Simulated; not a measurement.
A set of cells, compared by their band gap.

Cell A: a slab of GaN (wurtzite, P6₃mc) cut along (1 0 -1 0), 72 atoms, rectangular cell of 9.66 × 10.49 Å (101.2 Å²), symmetry Pmn2₁, 6.5 Å thick under 16 Å of vacuum, in-plane vectors held at the crystal's; planes from bottom to top: Ga6N6 × 6; all atoms within 0.5 Å of the crystal's sites, so no reconstruction; spin state with PBE: run without spin, k-point mesh 3×2×1.
```yaml
crystal:
  lattice:
    - [9.65512, 0.00000, 0.00000]
    - [0.00000, 10.48631, 0.00000]
    - [0.00000, 0.00000, 22.50345]
  atoms:
    - { symbol: Ga, position: [0.50000, 0.24606, 0.39137] }
    - { symbol: Ga, position: [0.66667, 0.51317, 0.36824] }
    - { symbol: N, position: [0.50000, 0.43345, 0.39568] }
    - { symbol: N, position: [0.66667, 0.18568, 0.35633] }
    - { symbol: Ga, position: [0.33333, 0.24827, 0.51759] }
    - { symbol: Ga, position: [0.50000, 0.49827, 0.48241] }
    - { symbol: N, position: [0.33333, 0.43587, 0.52078] }
    - { symbol: N, position: [0.50000, 0.18587, 0.47922] }
    - { symbol: Ga, position: [0.16667, 0.26317, 0.63176] }
    - { symbol: Ga, position: [0.33333, 0.49606, 0.60863] }
    - { symbol: N, position: [0.16667, 0.43568, 0.64367] }
    - { symbol: N, position: [0.33333, 0.18345, 0.60432] }
    - { symbol: Ga, position: [0.50000, 0.74606, 0.39137] }
    - { symbol: Ga, position: [0.66667, 0.01317, 0.36824] }
    - { symbol: N, position: [0.50000, 0.93345, 0.39568] }
    - { symbol: N, position: [0.66667, 0.68568, 0.35633] }
    - { symbol: Ga, position: [0.33333, 0.74827, 0.51759] }
    - { symbol: Ga, position: [0.50000, 0.99827, 0.48241] }
    - { symbol: N, position: [0.33333, 0.93587, 0.52078] }
    - { symbol: N, position: [0.50000, 0.68587, 0.47922] }
    - { symbol: Ga, position: [0.16667, 0.76317, 0.63176] }
    - { symbol: Ga, position: [0.33333, 0.99606, 0.60863] }
    - { symbol: N, position: [0.16667, 0.93568, 0.64367] }
    - { symbol: N, position: [0.33333, 0.68345, 0.60432] }
    - { symbol: Ga, position: [0.83333, 0.24606, 0.39137] }
    - { symbol: Ga, position: [0.00000, 0.51317, 0.36824] }
    - { symbol: N, position: [0.83333, 0.43345, 0.39568] }
    - { symbol: N, position: [0.00000, 0.18568, 0.35633] }
    - { symbol: Ga, position: [0.66667, 0.24827, 0.51759] }
    - { symbol: Ga, position: [0.83333, 0.49827, 0.48241] }
    - { symbol: N, position: [0.66667, 0.43587, 0.52078] }
    - { symbol: N, position: [0.83333, 0.18587, 0.47922] }
    - { symbol: Ga, position: [0.50000, 0.26317, 0.63176] }
    - { symbol: Ga, position: [0.66667, 0.49606, 0.60863] }
    - { symbol: N, position: [0.50000, 0.43568, 0.64367] }
    - { symbol: N, position: [0.66667, 0.18345, 0.60432] }
    - { symbol: Ga, position: [0.83333, 0.74606, 0.39137] }
    - { symbol: Ga, position: [0.00000, 0.01317, 0.36824] }
    - { symbol: N, position: [0.83333, 0.93345, 0.39568] }
    - { symbol: N, position: [0.00000, 0.68568, 0.35633] }
    - { symbol: Ga, position: [0.66667, 0.74827, 0.51759] }
    - { symbol: Ga, position: [0.83333, 0.99827, 0.48241] }
    - { symbol: N, position: [0.66667, 0.93587, 0.52078] }
    - { symbol: N, position: [0.83333, 0.68587, 0.47922] }
    - { symbol: Ga, position: [0.50000, 0.76317, 0.63176] }
    - { symbol: Ga, position: [0.66667, 0.99606, 0.60863] }
    - { symbol: N, position: [0.50000, 0.93568, 0.64367] }
    - { symbol: N, position: [0.66667, 0.68345, 0.60432] }
    - { symbol: Ga, position: [0.16667, 0.24606, 0.39137] }
    - { symbol: Ga, position: [0.33333, 0.51317, 0.36824] }
    - { symbol: N, position: [0.16667, 0.43345, 0.39568] }
    - { symbol: N, position: [0.33333, 0.18568, 0.35633] }
    - { symbol: Ga, position: [0.00000, 0.24827, 0.51759] }
    - { symbol: Ga, position: [0.16667, 0.49827, 0.48241] }
    - { symbol: N, position: [0.00000, 0.43587, 0.52078] }
    - { symbol: N, position: [0.16667, 0.18587, 0.47922] }
    - { symbol: Ga, position: [0.83333, 0.26317, 0.63176] }
    - { symbol: Ga, position: [0.00000, 0.49606, 0.60863] }
    - { symbol: N, position: [0.83333, 0.43568, 0.64367] }
    - { symbol: N, position: [0.00000, 0.18345, 0.60432] }
    - { symbol: Ga, position: [0.16667, 0.74606, 0.39137] }
    - { symbol: Ga, position: [0.33333, 0.01317, 0.36824] }
    - { symbol: N, position: [0.16667, 0.93345, 0.39568] }
    - { symbol: N, position: [0.33333, 0.68568, 0.35633] }
    - { symbol: Ga, position: [0.00000, 0.74827, 0.51759] }
    - { symbol: Ga, position: [0.16667, 0.99827, 0.48241] }
    - { symbol: N, position: [0.00000, 0.93587, 0.52078] }
    - { symbol: N, position: [0.16667, 0.68587, 0.47922] }
    - { symbol: Ga, position: [0.83333, 0.76317, 0.63176] }
    - { symbol: Ga, position: [0.00000, 0.99606, 0.60863] }
    - { symbol: N, position: [0.83333, 0.93568, 0.64367] }
    - { symbol: N, position: [0.00000, 0.68345, 0.60432] }
```

Cell B: a slab of ZnO (wurtzite, P6₃mc) cut along (1 0 -1 0), 72 atoms, rectangular cell of 9.84 × 10.59 Å (104.2 Å²), symmetry Pmn2₁, 6.6 Å thick under 16 Å of vacuum, in-plane vectors held at the crystal's; planes from bottom to top: Zn12O12 | Zn6O6 × 2 | Zn12O12; all atoms within 0.5 Å of the crystal's sites, so no reconstruction; spin state with PBE: run without spin, k-point mesh 3×2×1.
```yaml
crystal:
  lattice:
    - [9.83817, 0.00000, 0.00000]
    - [0.00000, 10.58649, 0.00000]
    - [0.00000, 0.00000, 22.62675]
  atoms:
    - { symbol: Zn, position: [0.58333, 0.24782, 0.38904] }
    - { symbol: Zn, position: [0.75000, 0.01588, 0.37004] }
    - { symbol: O, position: [0.58333, 0.43598, 0.39641] }
    - { symbol: O, position: [0.75000, 0.18848, 0.35367] }
    - { symbol: Zn, position: [0.41667, 0.24694, 0.51633] }
    - { symbol: Zn, position: [0.58333, 0.99694, 0.48367] }
    - { symbol: O, position: [0.41667, 0.43535, 0.52245] }
    - { symbol: O, position: [0.58333, 0.18535, 0.47755] }
    - { symbol: Zn, position: [0.25000, 0.26588, 0.62996] }
    - { symbol: Zn, position: [0.41667, 0.99782, 0.61096] }
    - { symbol: O, position: [0.25000, 0.43848, 0.64633] }
    - { symbol: O, position: [0.41667, 0.18598, 0.60359] }
    - { symbol: Zn, position: [0.58333, 0.74782, 0.38904] }
    - { symbol: Zn, position: [0.75000, 0.51588, 0.37004] }
    - { symbol: O, position: [0.58333, 0.93598, 0.39641] }
    - { symbol: O, position: [0.75000, 0.68848, 0.35367] }
    - { symbol: Zn, position: [0.41667, 0.74694, 0.51633] }
    - { symbol: Zn, position: [0.58333, 0.49694, 0.48367] }
    - { symbol: O, position: [0.41667, 0.93535, 0.52245] }
    - { symbol: O, position: [0.58333, 0.68535, 0.47755] }
    - { symbol: Zn, position: [0.25000, 0.76588, 0.62996] }
    - { symbol: Zn, position: [0.41667, 0.49782, 0.61096] }
    - { symbol: O, position: [0.25000, 0.93848, 0.64633] }
    - { symbol: O, position: [0.41667, 0.68598, 0.60359] }
    - { symbol: Zn, position: [0.91667, 0.24782, 0.38904] }
    - { symbol: Zn, position: [0.08333, 0.01588, 0.37004] }
    - { symbol: O, position: [0.91667, 0.43598, 0.39641] }
    - { symbol: O, position: [0.08333, 0.18848, 0.35367] }
    - { symbol: Zn, position: [0.75000, 0.24694, 0.51633] }
    - { symbol: Zn, position: [0.91667, 0.99694, 0.48367] }
    - { symbol: O, position: [0.75000, 0.43535, 0.52245] }
    - { symbol: O, position: [0.91667, 0.18535, 0.47755] }
    - { symbol: Zn, position: [0.58333, 0.26588, 0.62996] }
    - { symbol: Zn, position: [0.75000, 0.99782, 0.61096] }
    - { symbol: O, position: [0.58333, 0.43848, 0.64633] }
    - { symbol: O, position: [0.75000, 0.18598, 0.60359] }
    - { symbol: Zn, position: [0.91667, 0.74782, 0.38904] }
    - { symbol: Zn, position: [0.08333, 0.51588, 0.37004] }
    - { symbol: O, position: [0.91667, 0.93598, 0.39641] }
    - { symbol: O, position: [0.08333, 0.68848, 0.35367] }
    - { symbol: Zn, position: [0.75000, 0.74694, 0.51633] }
    - { symbol: Zn, position: [0.91667, 0.49694, 0.48367] }
    - { symbol: O, position: [0.75000, 0.93535, 0.52245] }
    - { symbol: O, position: [0.91667, 0.68535, 0.47755] }
    - { symbol: Zn, position: [0.58333, 0.76588, 0.62996] }
    - { symbol: Zn, position: [0.75000, 0.49782, 0.61096] }
    - { symbol: O, position: [0.58333, 0.93848, 0.64633] }
    - { symbol: O, position: [0.75000, 0.68598, 0.60359] }
    - { symbol: Zn, position: [0.25000, 0.24782, 0.38904] }
    - { symbol: Zn, position: [0.41667, 0.01588, 0.37004] }
    - { symbol: O, position: [0.25000, 0.43598, 0.39641] }
    - { symbol: O, position: [0.41667, 0.18848, 0.35367] }
    - { symbol: Zn, position: [0.08333, 0.24694, 0.51633] }
    - { symbol: Zn, position: [0.25000, 0.99694, 0.48367] }
    - { symbol: O, position: [0.08333, 0.43535, 0.52245] }
    - { symbol: O, position: [0.25000, 0.18535, 0.47755] }
    - { symbol: Zn, position: [0.91667, 0.26588, 0.62996] }
    - { symbol: Zn, position: [0.08333, 0.99782, 0.61096] }
    - { symbol: O, position: [0.91667, 0.43848, 0.64633] }
    - { symbol: O, position: [0.08333, 0.18598, 0.60359] }
    - { symbol: Zn, position: [0.25000, 0.74782, 0.38904] }
    - { symbol: Zn, position: [0.41667, 0.51588, 0.37004] }
    - { symbol: O, position: [0.25000, 0.93598, 0.39641] }
    - { symbol: O, position: [0.41667, 0.68848, 0.35367] }
    - { symbol: Zn, position: [0.08333, 0.74694, 0.51633] }
    - { symbol: Zn, position: [0.25000, 0.49694, 0.48367] }
    - { symbol: O, position: [0.08333, 0.93535, 0.52245] }
    - { symbol: O, position: [0.25000, 0.68535, 0.47755] }
    - { symbol: Zn, position: [0.91667, 0.76588, 0.62996] }
    - { symbol: Zn, position: [0.08333, 0.49782, 0.61096] }
    - { symbol: O, position: [0.91667, 0.93848, 0.64633] }
    - { symbol: O, position: [0.08333, 0.68598, 0.60359] }
```

All numbers come from an electronic-structure code, plane waves with PAW, the program's default PAW set, cutoff 420 eV, 500 eV for r2SCAN. The structures are at rest with PBE, within the held lattices; other levels are single points on them. HSE06 runs on coarser k-point meshes, which give the PBE gaps of the finer ones within 0.03 eV. Neutral cells; Fermi-Dirac smearing of at most 0.05 eV in the solids, energies taken to zero width. The lattices are those relaxed with PBE, so at other levels the solids can be strained, which adds to the spread. Larger cells are relaxed from a start prepared with the learned potential CHGNet, on a coarser mesh till forces fall under 0.03 eV/Å, which some starts already meet. No structure search was made; lower ones may exist. No correction for cell size. Spin-orbit coupling is left out. A dispersion term ran beside these levels; it doesn't touch the electrons. Gaps are highest filled to lowest empty Kohn-Sham level on the run's k-point mesh, states of defects and surfaces included; edges off the mesh make the true gap smaller, and under 0.08 eV counts as none.

Task: Give the band gap (eV) at the level r2SCAN, cell by cell.

Result: 
```csv
system,r2SCAN
A,1.85
B,1.39
```

With r2SCAN the value of A exceeds that of B by 0.46 eV.

Task: Does the picture change with the functional?

Result: 
```
system   PBE  HSE06
------  ----  -----
A       1.49   2.66
B       1.04   2.58
```

With PBE the value of A exceeds that of B by 0.45 eV. With HSE06 the value of A exceeds that of B by 0.08 eV.
